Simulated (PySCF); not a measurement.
Gas-phase reaction: 3 In(CH3)3 ⇌ 3 InH3 + 2 C2H3 (vinyl) + CH3C(CH3)2CH3

Method: PySCF energies plus ideal-gas RRHO corrections (1 bar). † marks an energy on the PBE0/def2-TZVP geometry and frequencies. Open shells (unrestricted): C2H3 (vinyl) (multiplicity 2); the rest are closed-shell singlets. In: scalar-relativistic def2 core potential, no spin-orbit coupling. Methyl groups turn as free rotors in In(CH3)3. InH3: computed as isolated molecules; such fragments, hydroxides, amides, oligomers or adducts are transient or little studied in the gas. The harmonic model lacks anharmonicity and excited electronic states, which grow with temperature; levels with a mode under 35 cm⁻¹ are left out. Internal rotation in CH3C(CH3)2CH3 is treated as a harmonic vibration of one conformer, which makes the entropy rough. Soft modes under 120 cm⁻¹ make the harmonic entropy rough for In(CH3)3.

```csv
level,"ΔE electronic, kJ","ΔH°(298 K), kJ","ΔS°(298 K), J/K","ΔG°(800 K), kJ"
BLYP/def2-TZVP†,799,719,347,440
M06-2X/def2-TZVP†,904,823,347,544
PBE/def2-TZVP†,864,783,347,504
r2SCAN/def2-TZVP†,840,759,347,480
LDA/def2-TZVP†,932,851,347,572
```
ΔH° is lowest at BLYP/def2-TZVP† and highest at LDA/def2-TZVP†. No reference value is set beside these.
